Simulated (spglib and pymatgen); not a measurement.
```yaml
crystal:
  lattice:
    - [2.27504, 1.31349, 7.41364]
    - [-2.27504, 1.31349, 7.41364]
    - [0.00000, -2.62699, 7.41364]
  atoms:
    - { symbol: Zn, position: [0.49957, 0.49957, 0.49957] }
    - { symbol: Hg, position: [0.00095, 0.00095, 0.00095] }
    - { symbol: Te, position: [0.13000, 0.13000, 0.13000] }
    - { symbol: Te, position: [0.61950, 0.61950, 0.61950] }
```

Give the reciprocal lattice vectors (with 2π) and the volume of the Brillouin zone.

rows in 1/Å:
```
 1.3809   0.7973   0.2825
-1.3809   0.7973   0.2825
 0.0000  -1.5945   0.2825
```

Zone volume 1.866 Å⁻³.

How many irreducible k-points remain of a Γ-centred 11×11×11 mesh, with time reversal?

146 of 1331.

The structure is the DFT-relaxed one (GGA, GGA+U or r2SCAN) of Materials Project entry mp-1215476. Analysis: spglib and pymatgen, 0.01 Å.
